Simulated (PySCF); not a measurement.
Gas-phase reaction: 2 InH + InF₃ = 3 InF + 2 H

Method: PySCF energies plus ideal-gas RRHO corrections (1 bar). † marks an energy on the PBE0/def2-TZVP geometry and frequencies. Open shells (unrestricted): H (multiplicity 2); the rest are closed-shell singlets. B3LYP is the form with VWN-RPA correlation. In: scalar-relativistic def2 core potential, no spin-orbit coupling. InH: computed as isolated molecules; such fragments, hydroxides, amides, oligomers or adducts are transient or little studied in the gas. The harmonic model lacks anharmonicity and excited electronic states, which grow with temperature; levels with a mode under 35 cm⁻¹ are left out.

```json
[
 {"level": "B3LYP/def2-TZVP†", "ΔE electronic, kJ": "107", "ΔH°(298 K), kJ": "92", "ΔS°(298 K), J/K": "213", "ΔG°(2500 K), kJ": "-461"},
 {"level": "PBE/def2-TZVP†", "ΔE electronic, kJ": "94", "ΔH°(298 K), kJ": "79", "ΔS°(298 K), J/K": "213", "ΔG°(2500 K), kJ": "-474"},
 {"level": "r2SCAN/def2-TZVP†", "ΔE electronic, kJ": "124", "ΔH°(298 K), kJ": "108", "ΔS°(298 K), J/K": "213", "ΔG°(2500 K), kJ": "-444"},
 {"level": "LDA/def2-TZVP†", "ΔE electronic, kJ": "149", "ΔH°(298 K), kJ": "133", "ΔS°(298 K), J/K": "213", "ΔG°(2500 K), kJ": "-419"},
 {"level": "ωB97M-V/def2-TZVP†", "ΔE electronic, kJ": "140", "ΔH°(298 K), kJ": "124", "ΔS°(298 K), J/K": "213", "ΔG°(2500 K), kJ": "-428"},
 {"level": "ωB97X-V/def2-TZVP†", "ΔE electronic, kJ": "144", "ΔH°(298 K), kJ": "129", "ΔS°(298 K), J/K": "213", "ΔG°(2500 K), kJ": "-424"}
]
```
ΔH° is lowest at PBE/def2-TZVP† and highest at LDA/def2-TZVP†. No reference value is set beside these.
